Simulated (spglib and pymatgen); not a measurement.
Film: EuNi5, P6/mmm (No. 191), a = b = 4.9373 Å, c = 3.8955 Å, α = β = 90.00°, γ = 120.00°.

Substrate: GaN, P6₃mc (No. 186), a = b = 3.1889 Å, c = 5.1924 Å, α = β = 90.00°, γ = 120.00°; face (100).

Problem. How well do low-index faces of EuNi5 match GaN (100)? Give a small common cell within about 3 % in length and 1 % in angle.

Solution. This is not unique; one that fits is lattice matching after Zur and McGill, cells up to 250 Å², about 3 % in length and 1 % in angle, strain as put on the film; geometry alone, chemistry at the interface ignored.

| film face | film meshes | substrate meshes | area (Å²) | side 1 (Å) | side 2 (Å) | angle (°) | strain 1 (%) | strain 2 (%) |
|---|---|---|---|---|---|---|---|---|
| (001) | none | – | – | – | – | – | – | – |
| (100) | 12 | 14 | 231.8 | 15.90 | 16.45 | 62.4 | +2.0 | -1.7 |
| (110) | 6 | 12 | 198.7 | 9.57 | 20.77 | 90.0 | +1.8 | -2.4 |
| (101) | 8 | 14 | 231.8 | 6.38 | 36.49 | 85.0 | +1.4 | +0.1 |

GaN: Coordinates from mp-804 of the Materials Project (computed, not measured).

Structure: Materials Project mp-22311, relaxed with DFT. Worked out with spglib and pymatgen to 0.01 Å.
